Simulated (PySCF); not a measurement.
C4H6ClF, SMILES C=C(Cl)[C@H](C)F.

Coordinates come from a ωB97X-D3(BJ)/def2-SVP optimisation. The structure was generated by enumeration; whether it is a known compound was not checked. The values are those of a single conformer.

The numbers are results of SMD-ωB97X/def2-SVP run with PySCF, not measurements.

Solvation free energies are E(SMD) − E(gas) at the gas-phase geometry, for 1 M in both phases. In vacuum the dipole moment is 0.54 D.

**Question.** Rank water, 1-octanol, diethylether by solvation free energy, most negative first.

**Answer.** diethylether (-3.8 kcal/mol), 1-octanol (-3.1 kcal/mol), water (0.5 kcal/mol)
